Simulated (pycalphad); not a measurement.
Computed with pycalphad from the COST 507 light-alloy database (1999), at 1 atm. The data set is of 1999 and partly superseded. Phase fractions are per mole of atoms.

Task: Give the equilibrium state of Al-0.42Mn-9.14Mg (at.%) at 417 °C.

Result: 
```
T = 690.00 K, P = 101325 Pa, N = 1 mol of atoms
G = -26241 J/mol, H = 10786 J/mol, S = 53.66 J/(mol K)  (SER reference)
chemical potentials (J/mol): Al -24852, Mn -112187, Mg -36033
phase             fraction      x(Al)      x(Mn)      x(Mg)
FCC_A1              0.9713     0.9058   0.000106     0.0941
AL6MN               0.0287     0.8571     0.1429       none
```

Task: Give the equilibrium state of Al-0.42Mn-9.14Mg (at.%) at 217 °C.

Result: FCC_A1, fraction 0.827, with <0.01 Mn, 4.3 Mg at.%; ALMG_BETA, fraction 0.143, with no Mn, 38.9 Mg at.%; AL6MN, fraction 0.029, with 14.3 Mn, no Mg at.%.

Database names, with the compositions (at.%) that they take in these runs: AL6MN: Al 86 Mn 14; ALMG_BETA: Al 61 Mg 39. FCC_A1 is fcc. An entry "none" or "no" means that the model of the phase leaves that element out.
